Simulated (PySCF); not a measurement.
Gas-phase reaction: 2 GeS + 3 SF₃ ⇌ 2 GeF₂ + 5 SF

Energies from PySCF, thermal terms from the rigid-rotor harmonic-oscillator model, ideal gas at 1 bar. † marks an energy on the PBE0/def2-TZVP geometry and frequencies. CCSD(T) freezes the core. Open shells (unrestricted): SF₃ (multiplicity 2), SF (multiplicity 2); the rest are closed-shell singlets. Spin-orbit splitting is ignored; it lowers the true energy and changes the entropy of SF. B3LYP is the form with VWN-RPA correlation. Ge: all electrons, no relativistic terms. CCSD(T) isn't extrapolated to the basis-set limit. Warning, large T1 diagnostic: GeS (CCSD(T)/def2-SVP†).

HF/def2-TZVP† gives ΔH°(298 K) = -328 kJ.

Task: What do ωB97X-V/def2-TZVP†, CCSD(T)/def2-SVP†, B3LYP/def2-TZVP† give?

Result: ωB97X-V/def2-TZVP†: 69 kJ; CCSD(T)/def2-SVP†: -106 kJ; B3LYP/def2-TZVP†: 78 kJ. For scale, ΔH°(298 K) is -328 kJ at this level, 93 kJ at ωB97M-V/def2-TZVP†, and runs from -377 to 409 kJ over the 20 levels computed.
